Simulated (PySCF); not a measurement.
CH₅B₃, SMILES `B(B=C)B` (H–B–B–B torsion 91°, B–B–B–C torsion 2°), neutral singlet in the gas phase. 

Cartesian coordinates (Å):
```xyz
9

B      1.8818    -0.6493     0.3296
B      0.2709    -0.8543     0.2103
B     -0.8381     0.2457    -0.1375
C     -1.7944     1.1985    -0.4384
H      2.4020    -0.3762     1.3688
H      2.6029    -0.7993    -0.6099
H     -0.1292    -1.9680     0.4081
H     -2.8519     0.9680    -0.4961
H     -1.5440     2.2349    -0.6350
```
Charge 0, spin multiplicity 1.

All levels are single points at this geometry (CAM-B3LYP-D3(BJ)/def2-TZVP); Pople sets use spherical d functions. Orbital energies aren't observables, and empty levels follow the basis.

| level | HOMO (eV) | LUMO (eV) | gap (eV) | dipole (D) | vertical IE, Delta-SCF (eV) |
|---|---|---|---|---|---|
| CAM-B3LYP-D3(BJ)/def2-TZVP in PySCF | -8.27 | -1.13 | 7.13 | 0.10 | 9.11 |
| TPSSh-D3(BJ)/def2-TZVP in PySCF | -6.45 | -2.58 | 3.87 | 0.33 | 9.02 |
| B3LYP/3-21G in PySCF | -6.60 | -2.04 | 4.56 | 0.59 | – |
| B3LYP/6-311+G** in PySCF | -6.83 | -2.40 | 4.44 | 0.24 | – |
| BP86/6-31G* in PySCF | -5.79 | -2.78 | 3.01 | 0.65 | – |
| M06-2X/6-31G* in PySCF | -7.74 | -0.96 | 6.78 | 0.21 | – |
| SVWN5/6-31G* in PySCF | -5.82 | -2.89 | 2.93 | 0.67 | 9.18 |
| HF/3-21G in PySCF | -8.98 | 1.57 | 10.56 | 0.11 | – |
| HF/6-31G* in PySCF | -8.84 | 1.75 | 10.59 | 0.07 | 7.49 |
